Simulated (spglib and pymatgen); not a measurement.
Simulated powder pattern, Fe Kα, λ = 1.93735 Å (kinematic, ideal powder, no thermal factors, no anomalous dispersion; the 14 strongest lines at most, above 1 %, up to 2θ = 90°):

```csv
2θ (°),I/Imax (%)
49.70,100
57.81,16
58.18,32
86.56,24
86.87,12
```

To which candidate does the pattern belong?
A) Hf3N4, Pnma (No. 62), a = 9.7573 Å, b = 3.2258 Å, c = 10.6589 Å, α = β = γ = 90.00°
B) Hf3N4, I-43d (No. 220), a = b = c = 6.7151 Å, α = β = γ = 90.00°
C) HfPt4, P4/mmm (No. 123), a = b = 3.9851 Å, c = 20.0413 Å, α = β = γ = 90.00°
D) HfI4, C2/c (No. 15), a = 12.1837 Å, b = 12.1484 Å, c = 13.0725 Å, α = γ = 90.00°, β = 116.06°

C, HfPt4, P4/mmm (No. 123), a = b = 3.9851 Å, c = 20.0413 Å, α = β = γ = 90.00°

Other candidates: Hf3N4, DFT-relaxed, Materials Project mp-11660; Hf3N4, DFT-relaxed, Materials Project mp-776470; HfI4, DFT-relaxed, Materials Project mp-569059.

Coordinates from mp-1224475 of the Materials Project (computed, not measured). (spglib and pymatgen; tolerance 0.01 Å.)
